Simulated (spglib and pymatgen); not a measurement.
The cell below is in an arbitrary setting: basis, origin, orientation and order of atoms are not standard.

```
SrCu3(SnO3)4
1.0
    4.04677    -0.94803    -6.60082
    1.56098     7.64131    -0.14047
    8.53131    -5.86672    -7.75401
Cu O Sn Sr
3 12 4 1
Direct
  0.52679   0.15224   0.41232
  0.02679   0.65224   0.41232
  0.02679   0.15224   0.41232
  0.73154   0.48087   0.06958
  0.45487   0.51425   0.79360
  0.35542   0.34288   0.41232
  0.69816   0.96160   0.41232
  0.69816   0.34288   0.41232
  0.70332   0.82361   0.75506
  0.32204   0.82361   0.75506
  0.59871   0.79023   0.03104
  0.35026   0.48087   0.06958
  0.35542   0.96160   0.41232
  0.59871   0.13297   0.03104
  0.45487   0.17151   0.79360
  0.02679   0.65224   0.91232
  0.52679   0.15224   0.91232
  0.02679   0.15224   0.91232
  0.52679   0.65224   0.91232
  0.52679   0.65224   0.41232
```

Task: Determine the space group and list the independent atoms.

Result: Cubic, point group m-3, Pearson symbol cI40; the primitive cell holds 20 atoms. Sites, in one of the equivalent choices of origin:

Space group Im-3 (No. 204); a = b = c = 7.800 Å, α = β = γ = 90.00°

```json
[
 {"atom": "Sr", "site": "2a", "symmetry": "m-3.", "x": "0.0000", "y": "0.0000", "z": "0.0000"},
 {"atom": "Cu", "site": "6b", "symmetry": "mmm..", "x": "0.0000", "y": "0.0000", "z": "0.5000"},
 {"atom": "Sn", "site": "8c", "symmetry": ".-3.", "x": "0.2500", "y": "0.2500", "z": "0.2500"},
 {"atom": "O", "site": "24g", "symmetry": "m..", "x": "0.0000", "y": "0.3094", "z": "0.1714"}
]
```

Structure: Materials Project mp-17119, relaxed with DFT. By spglib and pymatgen, symprec 0.01 Å.
